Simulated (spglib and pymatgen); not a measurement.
Space group P6₃/mmc (No. 194); a = b = 3.345 Å, c = 16.723 Å, α = β = 90.00°, γ = 120.00°

```tsv
atom	site	symmetry	x	y	z
Sc	2a	-3m.	0.0000	0.0000	0.0000
Al	4f	3m.	0.3333	0.6667	0.1298
Al	2d	-6m2	0.6667	0.3333	0.2500
C	2c	-6m2	0.3333	0.6667	0.2500
C	4f	3m.	0.6667	0.3333	0.0873
```

In the conventional cell, repeated periodically, the C atom at (0.3333, 0.6667, 0.2500) of the first cell is removed; no atom relaxes.

**Question.** Which space group has the crystal after this change?

**Answer.** Hexagonal, point group -6m2 (order 12, from 24), Pearson symbol hP13. Geometry alone; nothing is said of energy. Sites in one of the equivalent settings:

Space group P-6m2 (No. 187); a = 3.3452 Å, b = 3.3452 Å, c = 16.7226 Å, α = 90.00°, β = 90.00°, γ = 120.00°

```
atom  site  symmetry       x       y       z
----  ----  --------  ------  ------  ------
Sc      2g       3m.  0.0000  0.0000  0.2500
Al      2h       3m.  0.3333  0.6667  0.1202
Al      2i       3m.  0.6667  0.3333  0.3798
Al      1d      -6m2  0.3333  0.6667  0.5000
Al      1e      -6m2  0.6667  0.3333  0.0000
C       1f      -6m2  0.6667  0.3333  0.5000
C       2i       3m.  0.6667  0.3333  0.1627
C       2h       3m.  0.3333  0.6667  0.3373
```

Structure: Materials Project mp-4798, relaxed with DFT. By spglib and pymatgen, symprec 0.01 Å.
